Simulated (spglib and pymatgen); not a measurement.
Space group P-1 (No. 2); a = 6.864 Å, b = 7.118 Å, c = 7.296 Å, α = 118.20°, β = 93.18°, γ = 108.47°

| atom | site | symmetry | x | y | z |
|---|---|---|---|---|---|
| Cu | 1d | -1 | 0.5000 | 0.0000 | 0.0000 |
| Re | 2i | 1 | 0.0636 | 0.3592 | 0.6881 |
| H | 2i | 1 | 0.2675 | 0.2323 | 0.0387 |
| H | 2i | 1 | 0.2519 | 0.1795 | 0.2306 |
| H | 2i | 1 | 0.6076 | 0.1483 | 0.7356 |
| H | 2i | 1 | 0.6207 | 0.0593 | 0.3696 |
| O | 2i | 1 | 0.2176 | 0.7538 | 0.3825 |
| O | 2i | 1 | 0.1526 | 0.2061 | 0.4657 |
| O | 2i | 1 | 0.1502 | 0.3342 | 0.9027 |
| O | 2i | 1 | 0.8351 | 0.3478 | 0.2318 |
| O | 2i | 1 | 0.3417 | 0.2004 | 0.1348 |
| O | 2i | 1 | 0.4796 | 0.0699 | 0.7707 |

Question: List all atoms of the conventional cell.

Answer: 23 atoms, in fractional coordinates:

```json
[
 {"atom": "Cu", "x": "0.5000", "y": "0.0000", "z": "0.0000"},
 {"atom": "Re", "x": "0.0636", "y": "0.3592", "z": "0.6881"},
 {"atom": "Re", "x": "0.9364", "y": "0.6408", "z": "0.3119"},
 {"atom": "H", "x": "0.2675", "y": "0.2323", "z": "0.0387"},
 {"atom": "H", "x": "0.7325", "y": "0.7677", "z": "0.9613"},
 {"atom": "H", "x": "0.2519", "y": "0.1795", "z": "0.2306"},
 {"atom": "H", "x": "0.7481", "y": "0.8205", "z": "0.7694"},
 {"atom": "H", "x": "0.3924", "y": "0.8517", "z": "0.2644"},
 {"atom": "H", "x": "0.6076", "y": "0.1483", "z": "0.7356"},
 {"atom": "H", "x": "0.3793", "y": "0.9407", "z": "0.6304"},
 {"atom": "H", "x": "0.6207", "y": "0.0593", "z": "0.3696"},
 {"atom": "O", "x": "0.2176", "y": "0.7538", "z": "0.3825"},
 {"atom": "O", "x": "0.7824", "y": "0.2462", "z": "0.6175"},
 {"atom": "O", "x": "0.1526", "y": "0.2061", "z": "0.4657"},
 {"atom": "O", "x": "0.8474", "y": "0.7939", "z": "0.5343"},
 {"atom": "O", "x": "0.1502", "y": "0.3342", "z": "0.9027"},
 {"atom": "O", "x": "0.8498", "y": "0.6658", "z": "0.0973"},
 {"atom": "O", "x": "0.1649", "y": "0.6522", "z": "0.7682"},
 {"atom": "O", "x": "0.8351", "y": "0.3478", "z": "0.2318"},
 {"atom": "O", "x": "0.3417", "y": "0.2004", "z": "0.1348"},
 {"atom": "O", "x": "0.6583", "y": "0.7996", "z": "0.8652"},
 {"atom": "O", "x": "0.4796", "y": "0.0699", "z": "0.7707"},
 {"atom": "O", "x": "0.5204", "y": "0.9301", "z": "0.2293"}
]
```

The structure is the DFT-relaxed one (GGA, GGA+U or r2SCAN) of Materials Project entry mp-1192782. Worked out with spglib and pymatgen to 0.01 Å.
